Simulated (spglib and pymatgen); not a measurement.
**Sc$_{3}$Cd: a form to analyse**

Sc$_{3}$Cd: hexagonal, a = 6.3819 Å, b = 6.3819 Å, c = 5.2322 Å, α = 90.00°, β = 90.00°, γ = 120.00°.

Task: Compute d for (1 1 -2) and (1 3 -2) and their interplanar angle.

Result: d(1 1 -2) = 2.023 Å, d(1 3 -2) = 1.323 Å, angle between normals 23.6°; both lie in the zone [201].

Task: Compute d for (0 3 -2) and (223) and their interplanar angle.

Result: d(0 3 -2) = 1.506 Å, d(223) = 1.177 Å, angle between normals 82.3°; both lie in the zone [13 -4 -6].

Task: Compute d for (331) and (-1 -2 3) and their interplanar angle.

Result: d(331) = 1.042 Å, d(-1 -2 3) = 1.339 Å, angle between normals 117.6°; both lie in the zone [11 -10 -3].

Coordinates from mp-972876 of the Materials Project (computed, not measured). By spglib and pymatgen, symprec 0.01 Å.
